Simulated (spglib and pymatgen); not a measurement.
Lu₅Ni₂Bi: tetragonal, a = 7.3895 Å, b = 7.3895 Å, c = 13.4990 Å, α = 90.00°, β = 90.00°, γ = 90.00°.

Question: Give the spacings of the planes (3 0 -1) and (122) and the angle between them.

Answer: d(3 0 -1) = 2.423 Å, d(122) = 2.968 Å, angle between normals 71.6°; both lie in the zone [2 -7 6].

Question: Give the spacings of the planes (021) and (3 -2 2) and the angle between them.

Answer: d(021) = 3.564 Å, d(3 -2 2) = 1.961 Å, angle between normals 115.8°; both lie in the zone [2 1 -2].

Question: Give the spacings of the planes (-1 3 2) and (1 -1 3) and the angle between them.

Answer: d(-1 3 2) = 2.208 Å, d(1 -1 3) = 3.410 Å, angle between normals 107.7°; both lie in the zone [11 5 -2].

Structure: Materials Project mp-1210651, relaxed with DFT. By spglib and pymatgen, symprec 0.01 Å.
